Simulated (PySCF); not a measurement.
Gas-phase reaction: 2 ZrCl4 + 2 ClO ⇌ 2 ZrOCl2 + 3 Cl2

Energies from PySCF, thermal terms from the rigid-rotor harmonic-oscillator model, ideal gas at 1 bar. † marks an energy on the PBE0/def2-TZVP geometry and frequencies; other levels use their own. Open shells (unrestricted): ClO (multiplicity 2, electronic degeneracy 4); the rest are closed-shell singlets. Spin-orbit splitting is ignored; it lowers the true energy and changes the entropy of ClO. Zr: scalar-relativistic def2 core potential, no spin-orbit coupling. ZrOCl2: computed as isolated molecules; such fragments, hydroxides, amides, oligomers or adducts are transient or little studied in the gas. The harmonic model lacks anharmonicity and excited electronic states, which grow with temperature; levels with a mode under 35 cm⁻¹ are left out. Soft modes under 120 cm⁻¹ make the harmonic entropy rough for ZrCl4, ZrOCl2.

| level | ΔE electronic, kJ | ΔH°(298 K), kJ | ΔS°(298 K), J/K | ΔG°(1400 K), kJ |
|---|---|---|---|---|
| PBE/def2-TZVP† | 315 | 313 | 160 | 104 |
| PBE0/def2-SVP† | 375 | 373 | 160 | 165 |
| PBE0/def2-TZVP | 343 | 341 | 160 | 133 |
| LDA/def2-TZVP† | 329 | 327 | 160 | 118 |
| ωB97X-V/def2-TZVP† | 340 | 338 | 160 | 130 |
ΔH° is lowest at PBE/def2-TZVP† and highest at PBE0/def2-SVP†. No reference value is set beside these.
